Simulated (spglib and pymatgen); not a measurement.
Space group P6₃/mmc (No. 194); a = b = 5.8124 Å, c = 14.3764 Å, α = β = 90.00°, γ = 120.00°

```tsv
atom	site	symmetry	x	y	z
Ba	4f	3m.	0.6667	0.3333	0.0854
Ba	2b	-6m2	0.0000	0.0000	0.2500
Li	2a	-3m.	0.0000	0.0000	0.0000
Ir	4f	3m.	0.3333	0.6667	0.1542
O	12k	.m.	0.1730	0.3461	0.0842
O	6h	mm2	0.0309	0.5154	0.2500
```

**Question.** Decompose the zone-centre vibrations into irreducible representations and say which are IR or Raman active.

**Answer.** Point group 6/mmm, 30 atoms in the primitive cell, 90 modes. Γ = 5A1g + 2A2g + 6B1g + B2g + 6E1g + 8E2g + A1u + 7A2u + 2B1u + 6B2u + 9E1u + 7E2u. Acoustic: A2u + E1u. IR active: 6A2u + 8E1u. Raman active: 5A1g + 6E1g + 8E2g. Silent: 2A2g + 6B1g + B2g + A1u + 2B1u + 6B2u + 7E2u. (Labels as in phonopy's character tables, standard setting.)

The structure is the DFT-relaxed one (GGA, GGA+U or r2SCAN) of Materials Project entry mp-554837. By spglib and pymatgen, symprec 0.01 Å.
